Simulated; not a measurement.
# Cs on Ni(111): change of the work function, part 3 of 5

How does one ordered layer of Cs (fcc site) change the work function of Ni(111), and what dipole does each adsorbate carry?

Plane-wave DFT, PBE, built-in PAW.

So far, work function, upper face (eV): step 2 (the clean slab) 5.07; step 3 (17 atoms, coverage 0.25 ML, cell 2x2) 1.81.

### Step 5. The slab at 0.25 ML, atoms frozen

This step: plane-wave DFT, PBE, built-in PAW.

To see where the charge goes, the covered slab, the bare substrate and the adsorbate layer are each run at the same frozen positions and on the same grid.

input.yaml

```yaml
crystal:
  lattice:
    - [4.9780317395, 0.0, 0.0]
    - [2.4890158698, 4.3111019473, 0.0]
    - [0.0, 0.0, 27.6511801208]
  atoms:
    - { symbol: Ni, position: [0.0, 0.0, 0.3254833957], spin: 0.7 }
    - { symbol: Ni, position: [0.1666666667, 0.1666666667, 0.3989801845], spin: 0.7 }
    - { symbol: Ni, position: [0.3336862009, 0.3336862009, 0.4725004038], spin: 0.7 }
    - { symbol: Ni, position: [-0.0011015776, -0.0011015776, 0.5447756122], spin: 0.7 }
    - { symbol: Ni, position: [0.0, 0.5, 0.3254833957], spin: 0.7 }
    - { symbol: Ni, position: [0.1666666667, 0.6666666667, 0.3989801845], spin: 0.7 }
    - { symbol: Ni, position: [0.3336862009, 0.8326275981, 0.4725004038], spin: 0.7 }
    - { symbol: Ni, position: [-0.0011015776, 0.5022031552, 0.5447756122], spin: 0.7 }
    - { symbol: Ni, position: [0.5, 0.0, 0.3254833957], spin: 0.7 }
    - { symbol: Ni, position: [0.6666666667, 0.1666666667, 0.3989801845], spin: 0.7 }
    - { symbol: Ni, position: [0.8326275981, 0.3336862009, 0.4725004038], spin: 0.7 }
    - { symbol: Ni, position: [0.5022031552, -0.0011015776, 0.5447756122], spin: 0.7 }
    - { symbol: Ni, position: [0.5, 0.5, 0.3254833957], spin: 0.7 }
    - { symbol: Ni, position: [0.6666666667, 0.6666666667, 0.3989801845], spin: 0.7 }
    - { symbol: Ni, position: [0.8333333333, 0.8333333333, 0.4717424514], spin: 0.7 }
    - { symbol: Ni, position: [0.5, 0.5, 0.5466140196], spin: 0.7 }
    - { symbol: Cs, position: [0.1666666667, 0.1666666667, 0.6516803694] }
magnetization:
  spin_polarized: true
kpoints:
  mp_grid: { grid: [7, 7, 1] }
hamiltonian:
  xc: pbe
scf:
  occupations: { method: fermi_dirac, width: 0.1 }
  convergence: { dr2_threshold: 1.0e-08 }
efield:
  axis: 3
  dipole_correction: true
  ramp_position: 0.97
  ramp_width: 0.06
output:
  write_potential: true
  write_density: true
  volumetric_format: npy
```

The run is started by

```sh
$ dft run input.yaml --threads 4 --pin off --max-ram 12288MiB --backend cpu --events-out ev --progress --plain --runs-dir out
```

Numbers of over 12 decimals in the logs are rounded to 6 here.

Log:

```text
[...]
Crystal: 17 atoms, lattice volume = 593.417 Å³
Basis set: ecut = 420 eV, 11595 PW (Γ)
Bands: 185, of which v1, the nominal top of the filled ones, is band 149 counted from 1 (148 counted from 0)
Symmetry: 6 space group operations
k-points: 8 of 49 (time reversal used)
[...]
Starting moments: Σ|m| = 11.2 μB on 16 of 17 sites
[...]
SCF iter   1: F=—  HF=-99088.774226 eV  |F-HF|=—  |Δ(HF+E_count)|=         —  Δρ=3.18e-2 (↑1.56e-2 ↓3.18e-2)  dr2=1.86e1  dr2_m=2.37e0  M=13.035 μB ∫|m|=13.798 μB  β_m=1.00  ethr=3.10e-3  p=0.000 e·Å  D=1.84e-6 V/Å  ΔV_dip=-0.00 eV  dr2_dipole=1.33e0  V_vac-E_F(+/−)=7.14/7.14 eV  ⟨swp⟩=9.7  Hψ=14541  notcnv=0  defer=218
[...]
SCF iter  20: F=-99102.727943 eV  HF=-99102.727943 eV  |F-HF|=7.45e-9  |Δ(HF+E_count)|=  5.24e-10  Δρ=5.88e-7 (↑2.35e-7 ↓5.88e-7)  dr2=6.92e-9  dr2_m=2.11e-10  M=10.060 μB ∫|m|=11.688 μB  ethr=1.43e-12  p=0.387 e·Å  D=1.18e-1 V/Å  ΔV_dip=-3.26 eV  dr2_dipole=4.79e-10  V_vac-E_F(+/−)=1.81/5.08 eV  ⟨swp⟩=14.5  Hψ=13931  notcnv=0
SCF 1 converged in 20 iterations: F = -99102.727943 eV  dr2 = 6.92e-9
[...]
SCF converged after 20 iterations
Magnetization: 10.0595 μB (153.5298 up, 143.4702 down)
Absolute magnetization: 11.6994 μB (∫|ρ↑−ρ↓|, with the PAW one-centre terms)
[...]
Per-site moments (μB) at R_I (Å): [(0.702431, 1.026719), (0.708902, 1.026719), (0.687055, 1.016889), (0.583017, 1.016889), (0.702431, 1.026719), (0.707565, 1.019890), (0.687055, 1.016889), (0.583017, 1.016889), (0.702431, 1.026719), (0.707565, 1.019890), (0.687055, 1.016889), (0.583017, 1.016889), (0.698353, 1.026719), (0.707565, 1.019890), (0.691475, 1.019890), (0.617035, 1.026941), (-0.00927151, 1.357535)]
Free energy (F): -99102.727943 eV
[...]
Internal energy: -99101.780613 eV  (E = F + TS)
E sigma→0 (E₀):  -99102.254278 eV
Entropy (-TS):   -0.947331 eV (-55.725 meV/atom)
Fermi energy:    3.871979 eV
Dipole field:    D = 0.118013 V/Å  (p = 0.387015 e·Å, saw-weighted, corrected)
Work function:   Φ+ = 1.8127 eV   Φ− = 5.0760 eV
[...]
--- Band table (eV; the first three rows and the last of 16) ---
  k-point 0 ↑: bands = [... 145 lower, 3.3311, 3.4590, 3.4599, 3.4599, 3.5206, 3.5206, 3.5255, 3.6462, ... 32 higher]
  k-point 1 ↑: bands = [... 145 lower, 3.3285, 3.3291, 3.3782, 3.3885, 3.3951, 3.4403, 3.4423, 3.6393, ... 32 higher]
  k-point 2 ↑: bands = [... 145 lower, 3.1974, 3.2374, 3.2577, 3.2587, 3.2780, 3.3141, 3.3444, 3.3504, ... 32 higher]
  k-point 7 ↓: bands = [... 145 lower, 3.9362, 3.9420, 3.9467, 3.9561, 3.9975, 4.0103, 4.0135, 4.0373, ... 32 higher]
```

Elapsed: 2.8 min, on 4 threads of Arm Neoverse V1, shared host; peak memory 3.3 GiB; 11 min of CPU time.

Numbers from this step:

| Item | Value |
| --- | --- |
| energy at zero smearing | -99102.2543 eV |
| work function, upper face | 1.813 eV |
| dipole along the normal | 0.3870 e·Å |
| step between the vacuum levels | -3.263 eV |

The work function of the upper face is 1.81 eV.

### Step 6. The substrate of the 0.25 ML cell alone

System of this step: Cs/Ni(111), substrate alone, atoms held. The cell holds 16 atoms: 16 Ni. Cell: a = 4.978 Å, b = 4.978 Å, c = 27.651 Å, α = 90.0°, β = 90.0°, γ = 60.0°. Vacuum lies along c.

The second part, atoms unmoved.

input.yaml

```yaml
crystal:
  lattice:
    - [4.9780317395, 0.0, 0.0]
    - [2.4890158698, 4.3111019473, 0.0]
    - [0.0, 0.0, 27.6511801208]
  atoms:
    - { symbol: Ni, position: [0.0, 0.0, 0.3254833957], spin: 0.7 }
    - { symbol: Ni, position: [0.1666666667, 0.1666666667, 0.3989801845], spin: 0.71 }
    - { symbol: Ni, position: [0.3336862009, 0.3336862009, 0.4725004038], spin: 0.69 }
    - { symbol: Ni, position: [-0.0011015776, -0.0011015776, 0.5447756122], spin: 0.58 }
    - { symbol: Ni, position: [0.0, 0.5, 0.3254833957], spin: 0.7 }
    - { symbol: Ni, position: [0.1666666667, 0.6666666667, 0.3989801845], spin: 0.71 }
    - { symbol: Ni, position: [0.3336862009, 0.8326275981, 0.4725004038], spin: 0.69 }
    - { symbol: Ni, position: [-0.0011015776, 0.5022031552, 0.5447756122], spin: 0.58 }
    - { symbol: Ni, position: [0.5, 0.0, 0.3254833957], spin: 0.7 }
    - { symbol: Ni, position: [0.6666666667, 0.1666666667, 0.3989801845], spin: 0.71 }
    - { symbol: Ni, position: [0.8326275981, 0.3336862009, 0.4725004038], spin: 0.69 }
    - { symbol: Ni, position: [0.5022031552, -0.0011015776, 0.5447756122], spin: 0.58 }
    - { symbol: Ni, position: [0.5, 0.5, 0.3254833957], spin: 0.7 }
    - { symbol: Ni, position: [0.6666666667, 0.6666666667, 0.3989801845], spin: 0.71 }
    - { symbol: Ni, position: [0.8333333333, 0.8333333333, 0.4717424514], spin: 0.69 }
    - { symbol: Ni, position: [0.5, 0.5, 0.5466140196], spin: 0.62 }
magnetization:
  spin_polarized: true
kpoints:
  mp_grid: { grid: [7, 7, 1] }
hamiltonian:
  xc: pbe
scf:
  occupations: { method: fermi_dirac, width: 0.1 }
  convergence: { dr2_threshold: 1.0e-08 }
efield:
  axis: 3
  dipole_correction: true
  ramp_position: 0.97
  ramp_width: 0.06
output:
  write_potential: true
  write_density: true
  volumetric_format: npy
```

Log:

```text
[...]
Crystal: 16 atoms, lattice volume = 593.417 Å³
Basis set: ecut = 420 eV, 11595 PW (Γ)
Bands: 180, of which v1, the nominal top of the filled ones, is band 144 counted from 1 (143 counted from 0)
Symmetry: 6 space group operations
k-points: 8 of 49 (time reversal used)
[...]
Starting moments: Σ|m| = 10.76 μB on 16 of 16 sites
[...]
SCF iter   1: F=—  HF=-93416.428289 eV  |F-HF|=—  |Δ(HF+E_count)|=         —  Δρ=3.89e-2 (↑1.99e-2 ↓3.89e-2)  dr2=1.08e1  dr2_m=3.95e0  M=13.665 μB ∫|m|=14.519 μB  β_m=1.00  ethr=3.10e-3  p=0.000 e·Å  D=1.84e-6 V/Å  ΔV_dip=-0.00 eV  dr2_dipole=6.63e-5  V_vac-E_F(+/−)=7.18/7.18 eV  ⟨swp⟩=9.4  Hψ=14329  notcnv=0  defer=168
[...]
SCF iter  17: F=-93430.787185 eV  HF=-93430.787185 eV  |F-HF|=4.67e-9  |Δ(HF+E_count)|=  1.46e-11  Δρ=4.84e-7 (↑1.31e-7 ↓4.84e-7)  dr2=3.91e-9  dr2_m=1.99e-10  M=10.596 μB ∫|m|=12.191 μB  ethr=1.12e-12  p=0.001 e·Å  D=2.27e-4 V/Å  ΔV_dip=-0.01 eV  dr2_dipole=7.21e-10  V_vac-E_F(+/−)=5.08/5.08 eV  ⟨swp⟩=12.0  Hψ=13360  notcnv=0
SCF 1 converged in 17 iterations: F = -93430.787185 eV  dr2 = 3.91e-9
[...]
SCF converged after 17 iterations
Magnetization: 10.5960 μB (149.2980 up, 138.7020 down)
Absolute magnetization: 12.2031 μB (∫|ρ↑−ρ↓|, with the PAW one-centre terms)
[...]
Per-site moments (μB) at R_I (Å): [(0.701315, 1.026719), (0.708144, 1.026719), (0.707319, 1.016889), (0.701108, 1.016889), (0.701315, 1.026719), (0.706099, 1.019890), (0.707319, 1.016889), (0.701108, 1.016889), (0.701315, 1.026719), (0.706099, 1.019890), (0.707319, 1.016889), (0.701108, 1.016889), (0.699169, 1.026719), (0.706099, 1.019890), (0.706094, 1.019890), (0.704987, 1.026941)]
Free energy (F): -93430.787185 eV
[...]
Internal energy: -93429.851021 eV  (E = F + TS)
E sigma→0 (E₀):  -93430.319103 eV
Entropy (-TS):   -0.936164 eV (-58.510 meV/atom)
Fermi energy:    1.792773 eV
Dipole field:    D = 0.000206 V/Å  (p = 0.000677 e·Å, saw-weighted, corrected)
Work function:   Φ+ = 5.0767 eV   Φ− = 5.0824 eV
[...]
--- Band table (eV; the first three rows and the last of 16) ---
  k-point 0 ↑: bands = [... 140 lower, 1.2307, 1.2310, 1.3717, 1.3750, 1.3750, 1.3829, 1.3834, 1.3834, ... 32 higher]
  k-point 1 ↑: bands = [... 140 lower, 1.1818, 1.2275, 1.2281, 1.2801, 1.2803, 1.2908, 1.3081, 1.5857, ... 32 higher]
  k-point 2 ↑: bands = [... 140 lower, 1.0586, 1.0855, 1.1536, 1.1577, 1.1583, 1.1752, 1.2076, 1.2460, ... 32 higher]
  k-point 7 ↓: bands = [... 140 lower, 1.8312, 1.8692, 1.8840, 1.8890, 1.8940, 1.9305, 1.9372, 1.9489, ... 32 higher]
```

Elapsed: 2.4 min, on 4 threads; peak memory 3.2 GiB.

Numbers from this step:

* energy at zero smearing: -93430.3191 eV
* total moment: 10.60 μB
* work function, upper face: 5.077 eV
* dipole along the normal: 6.77e-4 e·Å

Site moment by atom:

| atom | site moment (μB) |
| --- | --- |
| Ni1 | 0.701 |
| Ni2 | 0.708 |
| Ni3 | 0.707 |
| Ni4 | 0.701 |
| Ni5 | 0.701 |
| Ni6 | 0.706 |
| Ni7 | 0.707 |
| Ni8 | 0.701 |
| Ni9 | 0.701 |
| Ni10 | 0.706 |
| Ni11 | 0.707 |
| Ni12 | 0.701 |
| Ni13 | 0.699 |
| Ni14 | 0.706 |
| Ni15 | 0.706 |
| Ni16 | 0.705 |

The work function of the upper face is 5.08 eV.

### Step 7. The adsorbate layer of the 0.25 ML cell alone

System of this step: Cs/Ni(111), adsorbate layer alone, atoms held. The cell holds 1 atom: 1 Cs. Cell: a = 4.978 Å, b = 4.978 Å, c = 27.651 Å, α = 90.0°, β = 90.0°, γ = 60.0°. Vacuum lies along c.

The third part; a free layer of atoms may carry a moment, so spin is on.

input.yaml, the sections that differ from step 6:

```yaml
crystal:
  lattice:
    - [4.9780317395, 0.0, 0.0]
    - [2.4890158698, 4.3111019473, 0.0]
    - [0.0, 0.0, 27.6511801208]
  atoms:
    - { symbol: Cs, position: [0.1666666667, 0.1666666667, 0.6516803694], spin: 1.0 }
# magnetization, kpoints, hamiltonian, scf, efield, output: as in step 6
```

Log:

```text
[...]
Crystal: 1 atoms, lattice volume = 593.417 Å³
Basis set: ecut = 420 eV, 11595 PW (Γ)
Bands: 9, of which v1, the nominal top of the filled ones, is band 5 counted from 1 (4 counted from 0)
Symmetry: 12 space group operations
k-points: 8 of 49
[...]
Starting moments: Σ|m| = 1 μB on 1 of 1 site
[...]
SCF iter   1: F=—  HF=-5670.421542 eV  |F-HF|=—  |Δ(HF+E_count)|=         —  Δρ=5.43e-3 (↑5.43e-3 ↓4.64e-3)  dr2=5.77e-2  dr2_m=1.36e-1  M=0.133 μB ∫|m|=0.135 μB  β_m=0.30  ethr=4.84e-4  p=-0.000 e·Å  D=-2.66e-9 V/Å  ΔV_dip=0.00 eV  dr2_dipole=2.31e-10  V_vac-E_F(+/−)=2.41/2.41 eV  ⟨swp⟩=1.0  Hψ=1664  notcnv=0
[...]
eigensolver tolerance schedule calibrated: the retry pair's looser diagonalisation under-reported the residual by θ = 0.25 (0.30/decade); ethr = c·dr2/N_el runs at the constant in force after the calibration composes with the one it found (an armed cap, an earlier calibration), c = 1.1e-2
[...]
SCF iter   2: F=—  HF=-5670.482410 eV  |F-HF|=—  |Δ(HF+E_count)|=   6.09e-2  Δρ=3.80e-3 (↑3.80e-3 ↓3.37e-3)  dr2=3.56e-2  dr2_m=6.87e-2  M=0.115 μB ∫|m|=0.116 μB  β_m=0.30  ethr=6.90e-5  p=0.000 e·Å  D=1.78e-7 V/Å  ΔV_dip=-0.00 eV  dr2_dipole=2.03e-9  V_vac-E_F(+/−)=2.37/2.37 eV  ⟨swp⟩=2.4  Hψ=234  notcnv=0  κ⁻¹=1.0e0(r=1)
[...]
SCF iter   8: F=—  HF=-5670.545677 eV  |F-HF|=—  |Δ(HF+E_count)|=   1.14e-3  Δρ=4.66e-4 (↑4.65e-4 ↓4.66e-4)  dr2=1.60e-7  dr2_m=1.18e-3  M=0.054 μB ∫|m|=0.054 μB  β_m=0.47  ethr=5.85e-9  p=0.000 e·Å  D=4.32e-6 V/Å  ΔV_dip=-0.00 eV  dr2_dipole=4.54e-11  V_vac-E_F(+/−)=2.07/2.07 eV  ⟨swp⟩=3.4  Hψ=299  notcnv=0
[...]
spin-set hold released at iteration 8 (site moments contracting): the magnetisation degrees of freedom join the quasi-Newton model from the next iteration; the mixer history was flushed
SCF iter   9: F=—  HF=-5670.546537 eV  |F-HF|=—  |Δ(HF+E_count)|=   8.60e-4  Δρ=2.61e-4 (↑2.61e-4 ↓2.61e-4)  dr2=1.70e-7  dr2_m=3.71e-4  M=0.046 μB ∫|m|=0.046 μB  β_m=0.51  ethr=1.91e-10  p=0.000 e·Å  D=4.57e-6 V/Å  ΔV_dip=-0.00 eV  dr2_dipole=8.56e-12  V_vac-E_F(+/−)=2.07/2.07 eV  ⟨swp⟩=4.6  Hψ=389  notcnv=0
[...]
SCF iter  15: F=-5670.547182 eV  HF=-5670.547182 eV  |F-HF|=1.00e-11  |Δ(HF+E_count)|=   2.11e-9  Δρ=4.22e-8 (↑4.22e-8 ↓3.58e-8)  dr2=9.26e-11  dr2_m=1.48e-12  M=0.000 μB ∫|m|=0.000 μB  ethr=1.16e-12  p=0.000 e·Å  D=4.76e-6 V/Å  ΔV_dip=-0.00 eV  dr2_dipole=5.41e-12  V_vac-E_F(+/−)=2.07/2.07 eV  ⟨swp⟩=4.0  Hψ=427  notcnv=0
SCF 1 converged in 15 iterations: F = -5670.547182 eV  dr2 = 9.26e-11
[...]
WARN: the starting moments were not kept: the SCF closed with an absolute magnetisation of 8.3e-6 μB, where they sum to 1 μB in size (1 site). That is at most 0.1 of that sum. Measured as dr2_m measures the in/out step, that magnetisation stands 1.2e-12 eV from none, at or under the dr2_threshold of 1.0e-8 eV: it is no larger than a step whose dr2_m would equal this threshold. The system may hold no moment; this SCF  [...]
[...]
SCF converged after 15 iterations
Magnetization: 0.0000 μB (4.5000 up, 4.5000 down)
Absolute magnetization: 0.0000 μB (∫|ρ↑−ρ↓|, with the PAW one-centre terms)
[...]
Per-site moments (μB) at R_I (Å): [(2.6515683508964687e-6, 2.053438)]
Free energy (F): -5670.547182 eV
[...]
Internal energy: -5670.499553 eV  (E = F + TS)
E sigma→0 (E₀):  -5670.523368 eV
Entropy (-TS):   -0.047629 eV (-47.629 meV/atom)
Fermi energy:    -1.165062 eV
Dipole field:    D = 0.000003 V/Å  (p = 0.000010 e·Å, saw-weighted, corrected)
Work function:   Φ+ = 2.0738 eV   Φ− = 2.0739 eV
[...]
--- Band table (eV; the first three rows and the last of 16) ---
[...]
```

Wall time 5.9 s (4 threads); peak memory 0.75 GiB.

This step gave:

```
energy at zero smearing   : -5670.5234 eV
work function, upper face : 2.074 eV
dipole along the normal   : 9.65e-6 e·Å
```

At this spacing and smearing the free layer keeps no moment.

### Step 8. Density difference at 0.25 ML

This step: plane-wave DFT, PBE, built-in PAW; density difference on adsorption.

The densities of the parts are taken from that of the whole and averaged over planes; the first moment of what is left gives the step in the potential.

Numbers from this step:

| Item | Value |
| --- | --- |
| largest charge moved | 0.01144 e/Å² |
| potential step from the moved charge | -3.256 eV |

The electron density difference oscillates, so the rows of the table below give means over windows of 1 Å about each position, cut where the curve ends. Its maxima inside the range that stand out by 2 % of the span (Å: e/Å³): 12.8: 9.7e-4, 13.4: 0.00119, 14.4: -5.6e-4, 15.1: 6.4e-4, 16.1: 0.0160, 19.2: -2.4e-4. Its minima: 13.1: -0.00159, 14.1: -0.00112, 14.8: -0.00407, 15.3: -0.00576, 17.4: -0.00743, 19.9: -0.00139.

Planar mean, whole system less its parts. Electron density difference against z; means over each step:

| z (Å) | electron density difference (e/Å³) |
| --- | --- |
| 6 | 2.1e-7 |
| 7 | -5.4e-6 |
| 8 | -3.3e-5 |
| 9 | 3.7e-5 |
| 10 | 1.9e-5 |
| 11 | -9.6e-5 |
| 12 | -5.4e-5 |
| 13 | 1.1e-4 |
| 14 | -6.6e-4 |
| 15 | -0.00230 |
| 16 | 0.0117 |
| 17 | -3.3e-4 |
| 18 | -0.00569 |
| 19 | -0.00127 |
| 20 | -0.00121 |
| 21 | -4.1e-4 |
| 22 | 3.6e-5 |
| 23 | 5.9e-5 |
| 24 | 2.8e-5 |
| 25 | 9.3e-6 |
| 26 | 2.6e-6 |
| 27 | 5.5e-7 |

Planar mean, whole system less its parts. Electrons moved below z against z:

| z (Å) | electrons moved below z (e/Å²) |
| --- | --- |
| 7 | -6.0e-7 |
| 8 | -2.2e-5 |
| 9 | -2.2e-6 |
| 10 | -1.4e-5 |
| 11 | -2.5e-5 |
| 12 | -5.9e-5 |
| 13 | -9.9e-5 |
| 14 | -3.0e-4 |
| 15 | -0.00168 |
| 16 | 0.00265 |
| 17 | 0.0112 |
| 18 | 0.00487 |
| 19 | 0.00170 |
| 20 | 7.6e-4 |
| 21 | -6.4e-5 |
| 22 | -1.3e-4 |
| 23 | -6.1e-5 |
| 24 | -2.1e-5 |
| 25 | -5.7e-6 |
| 26 | -1.1e-6 |

(Continued in part 4 of 5.)

[Logs are printed without paths, hosts, clocks, repeated set-up lines and the standing remarks that a program may print on its own settings, such as how far it seeks lower states.]

[Hosts, paths, dates, database ids (printed as entryN), source tags and the programs' standing remarks are cut or masked in the printed files.]

[Maps of the electrostatic potential energy from the program leave out the sawtooth potential of an applied field or a dipole correction, so their vacuum need not be flat; planar profiles and work functions include it.]
